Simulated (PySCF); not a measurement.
A structure optimised at PBE-D3(BJ)/def2-SVP, used in a PySCF frequency run:

```xyz
12

Sn     0.5754     0.6254     0.1253
Cl     1.7069    -1.4362    -0.2328
O     -1.3362     0.3325    -0.3950
C     -2.0921    -0.6776     0.2685
C     -3.5051    -0.6691    -0.2931
H      1.1515     1.7924    -0.9947
H      0.6867     0.9539     1.8183
H     -2.1241    -0.5025     1.3736
H     -1.6302    -1.6833     0.1190
H     -3.9830     0.3177    -0.1305
H     -4.1268    -1.4468     0.1955
H     -3.4873    -0.8663    -1.3836
```
Charge 0, spin multiplicity 1.

Problem. Write its SMILES and formula.

Solution. CC[O][SnH2][Cl], C₂H₇ClOSn

Problem. What are its rotational constants (standard atomic weights)?

Solution. 3.2024, 1.1590, 0.89116 GHz
